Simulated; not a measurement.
# Pt(100) / 1 layer Au(100) / Pt(100): resistance against film thickness, part 2 of 2

Wanted: interface resistance and thickness dependence for Pt(100) / 1 layer Au(100) / Pt(100).

unnamed code; plane-wave DFT, LDA, PAW files; ballistic transport by layer matching (Landauer), zero bias; PAW set soft_1.

So far. Step 5 (With 7 layers, k-mesh 13×13×1, film layers 7): The conductance of the junction is 7.0e14 S/m², 0.50 % under the 7.0e14 S/m² of the last finished run, within the error estimates, leads' steps apart, of 6 and 4.9 %.

## Step 6: With 9 layers, k-mesh 13×13×1, film layers 9

The stack now holds 9 film layers; the k-mesh follows the cell, and the energies span -0.27 to 0.27 eV.

System of this step: Pt(100) / 9 layers Au(100) / Pt(100). The cell holds 18 atoms: 9 Pt and 9 Au. Its edges and angles: a = 2.773 Å, b = 2.773 Å, c = 37.494 Å, α = 90.0°, β = 90.0°, γ = 90.0°. It derives from Pt and Au. Regions: lead, 9 atoms (9 Pt); films, 9 atoms (9 Au). The structure is stacked along c, and the current runs across the ab planes.

input.yaml

```yaml
crystal:
  lattice:
    - [2.7731313745, 0.0, 0.0]
    - [0.0, 2.7731313745, 0.0]
    - [0.0, 0.0, 37.4936511207]
  atoms:
    - { symbol: Pt, position: [0.0, 0.0, 0.0261497606] }
    - { symbol: Pt, position: [0.5, 0.5, 0.0784492817] }
    - { symbol: Pt, position: [0.0, 0.0, 0.1307488029] }
    - { symbol: Pt, position: [0.5, 0.5, 0.183048324] }
    - { symbol: Au, position: [0.0, 0.0, 0.2386038796] }
    - { symbol: Au, position: [0.5, 0.5, 0.2974154696] }
    - { symbol: Au, position: [0.0, 0.0, 0.3562270595] }
    - { symbol: Au, position: [0.5, 0.5, 0.4150386495] }
    - { symbol: Au, position: [0.0, 0.0, 0.4738502394] }
    - { symbol: Au, position: [0.5, 0.5, 0.5326618294] }
    - { symbol: Au, position: [0.0, 0.0, 0.5914734193] }
    - { symbol: Au, position: [0.5, 0.5, 0.6502850093] }
    - { symbol: Au, position: [0.0, 0.0, 0.7090965992] }
    - { symbol: Pt, position: [0.5, 0.5, 0.7646521548] }
    - { symbol: Pt, position: [0.0, 0.0, 0.816951676] }
    - { symbol: Pt, position: [0.5, 0.5, 0.8692511971] }
    - { symbol: Pt, position: [0.0, 0.0, 0.9215507183] }
    - { symbol: Pt, position: [0.5, 0.5, 0.9738502394] }
kpoints:
  mp_grid: { grid: [13, 13, 1] }
hamiltonian:
  xc: lda
  pseudopotentials: { kind: paw, paw: { folder: soft_1 }, xc_functional: pbe }
scf:
  occupations: { method: fermi_dirac, width: 0.1 }
output:
  transmission:
    leads: [[0, 1]]
    kmesh: [26, 26]
    e_range: [-0.27, 0.27]
    de: 0.036
  write_potential: true
  write_density: true
  volumetric_format: npy
```

Command:

```console
dft run input.yaml --threads 4 --pin off --max-ram 8192MiB --backend cpu --events-out ev --progress --plain --runs-dir out
```

Elapsed: 1.9 min, on 4 threads of AMD EPYC 7B13 (Zen 3), shared host; peak memory 2 GiB; 6.8 min of CPU time.

This step gave:

- free energy: -226013.8771 eV
- energy at zero smearing: -226013.5899 eV
- Fermi energy: 21.54 eV
- step of the lead's potential: 4.7 meV
- estimated errors of the lead's conductance: 0, 4.9, 1 % (band edges, k-mesh, distance from neutral)
- lead conductance per cell: 2.199 G₀
- conductance of the junction: 6.95e14 S/m²
- junction conductance per cell: 0.6894 G₀
- estimated errors of the junction's conductance: 0.3, 0, 4.3, 2.7, 0.2 % (energy step, band edges, k-mesh, leads' steps, distance from neutral)
- area resistance that the stack adds (contact term taken off, spin by spin): 0.9881 fΩ m²

Per spin. The transmission, zone mean by energy, zero at the Fermi level:

| energy (eV) | transmission, zone mean |
| --- | --- |
| -0.270 | 0.680 |
| -0.234 | 0.687 |
| -0.198 | 0.710 |
| -0.162 | 0.686 |
| -0.126 | 0.687 |
| -0.090 | 0.724 |
| -0.054 | 0.706 |
| -0.018 | 0.692 |
| 0.018 | 0.689 |
| 0.054 | 0.670 |
| 0.090 | 0.656 |
| 0.126 | 0.673 |
| 0.162 | 0.667 |
| 0.198 | 0.668 |
| 0.234 | 0.665 |
| 0.270 | 0.673 |

The conductance of the junction is 6.9e14 S/m², 0.64 % under the 7.0e14 S/m² of the last finished run, within the error estimates, leads' steps apart, of 4.9 and 4.3 %.

## Step 7: All levels side by side

Times are for 4 threads of AMD EPYC 7B13 (Zen 3), shared host. The series side by side:

| no. | film layers | area resistance that the stack adds (contact term taken off, spin by spin) (fΩ m²) | conductance of the junction (S/m²) | time | memory (GiB) |
| --- | --- | --- | --- | --- | --- |
| 1 | 1 | 0.4211 | 1.14e15 | 2.2 min | 1.1 |
| 2 | 3 | 0.9837 | 6.98e14 | 74 s | 1.1 |
| 3 | 5 | 0.9718 | 7.03e14 | 86 s | 1.3 |
| 4 | 7 | 0.9798 | 6.99e14 | 1.7 min | 1.6 |
| 5 | 9 | 0.9881 | 6.95e14 | 1.9 min | 2.0 |

## Step 8: With 3 layers

A repeat with a changed input, to see how far the result depends on it.

This step: plane-wave DFT, LDA, PAW files; ballistic transport by layer matching (Landauer), zero bias; changed: hamiltonian.pseudopotentials = {"kind": "nc", "accuracy": "standard"}, hamiltonian.dispersion = "d4", hamiltonian.hubbard = {"sites": [{"species": "Au", "l": "d", "u_eff": 4.0}], "double_counting": "fll"}.

System of this step: Pt(100) / 3 layers Au(100) / Pt(100). The cell holds 12 atoms: 9 Pt and 3 Au. Cell: a = 2.773 Å, b = 2.773 Å, c = 24.263 Å, α = 90.0°, β = 90.0°, γ = 90.0°. It derives from Pt and Au. Regions: lead, 9 atoms (9 Pt); films, 3 atoms (3 Au). The structure is stacked along c, and the current runs across the ab planes.

input.yaml, the sections that differ from step 6:

```yaml
crystal:
  lattice:
    - [2.7731313745, 0.0, 0.0]
    - [0.0, 2.7731313745, 0.0]
    - [0.0, 0.0, 24.2632837069]
  atoms:
    - { symbol: Pt, position: [0.0, 0.0, 0.0404087926] }
    - { symbol: Pt, position: [0.5, 0.5, 0.1212263779] }
    - { symbol: Pt, position: [0.0, 0.0, 0.2020439632] }
    - { symbol: Pt, position: [0.5, 0.5, 0.2828615485] }
    - { symbol: Au, position: [0.0, 0.0, 0.3687106299] }
    - { symbol: Au, position: [0.5, 0.5, 0.4595912074] }
    - { symbol: Au, position: [0.0, 0.0, 0.5504717849] }
    - { symbol: Pt, position: [0.5, 0.5, 0.6363208663] }
    - { symbol: Pt, position: [0.0, 0.0, 0.7171384515] }
    - { symbol: Pt, position: [0.5, 0.5, 0.7979560368] }
    - { symbol: Pt, position: [0.0, 0.0, 0.8787736221] }
    - { symbol: Pt, position: [0.5, 0.5, 0.9595912074] }
hamiltonian:
  xc: lda
  pseudopotentials: { kind: nc, accuracy: standard }
  dispersion: d4
  hubbard: { sites: [{ species: Au, l: d, u_eff: 4.0 }], double_counting: fll }
# kpoints, scf, output: as in step 6
```

Wall time 62 s (4 threads); peak memory 4 GiB.

The run ended with an error after its SCF cycle had converged; no result of it is taken.

The program's message: “Error: transmission: the Hubbard projectors reach 10.4 Å along the current, further than the layers of crystal 0 that repeat its middle period. If it is a lead, lay that much of it and a period more o …”

## Step 9: Outcome

| Item | Value |
| --- | --- |
| area resistance, 1 layer | 0.421 fΩ m² |
| area resistance, 3 layers | 0.984 fΩ m² |
| area resistance, 5 layers | 0.972 fΩ m² |
| area resistance, 7 layers | 0.980 fΩ m² |
| area resistance, 9 layers | 0.988 fΩ m² |

**Reading.** The stack adds 0.42 fΩ m² with 1 layer and 0.99 fΩ m² with 9. From 3 layers on no step exceeds the two runs' error estimates together, as expected where only the two interfaces scatter; half the mean, 0.49 fΩ m², is a rough coherent figure for one interface. Atoms sit on ideal sites and aren't relaxed. Spin-orbit coupling is left out, which matters for Au and Pt. Au(100) is compressed by 3.8 % in plane to fit Pt(100).

[Logs are printed without paths, hosts, clocks, repeated set-up lines and the standing remarks that a program may print on its own settings, such as how far it seeks lower states.]

[Hosts, paths, dates, database ids (printed as entryN), source tags and the programs' standing remarks are cut or masked in the printed files.]
